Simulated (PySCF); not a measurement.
Gas-phase reaction: c-Si3H6 + Si(NH2)4 ⇌ 3 H2SiNH + H3SiNH2

Method: PySCF energies plus ideal-gas RRHO corrections (1 bar). † marks an energy on the PBE0/def2-TZVP geometry and frequencies; other levels use their own. MP2 freezes the core. 6-31G* has spherical d functions here. All species are closed-shell singlets. c-Si3H6, Si(NH2)4, H2SiNH, H3SiNH2: computed as isolated molecules; such fragments, hydroxides, amides, oligomers or adducts are transient or little studied in the gas. MP2 isn't extrapolated to the basis-set limit; its ΔH°(298 K) is 529.8 kJ in def2-SVP and 544.5 kJ in def2-TZVPP. The harmonic model lacks anharmonicity and excited electronic states, which grow with temperature; levels with a mode under 35 cm⁻¹ are left out. Internal rotation in Si(NH2)4, H3SiNH2 is treated as a harmonic vibration of one conformer, which makes the entropy rough.

```
level              ΔE electronic, kJ  ΔH°(298 K), kJ  ΔS°(298 K), J/K  ΔG°(2000 K), kJ
-----------------  -----------------  --------------  ---------------  ---------------
BLYP/def2-TZVP†                  478             437              358             -222
HF/6-31G*                        618             576              369             -107
HF/def2-TZVP†                    597             556              358             -103
M06-2X/def2-TZVP†                627             586              358              -73
MP2/def2-SVP†                    571             530              358             -129
MP2/def2-TZVPP†                  586             544              358             -114
PBE0/def2-TZVP                   646             605              358              -54
LDA/def2-TZVP†                   695             654              358               -5
```
ΔH° is lowest at BLYP/def2-TZVP† and highest at LDA/def2-TZVP†. No reference value is set beside these.
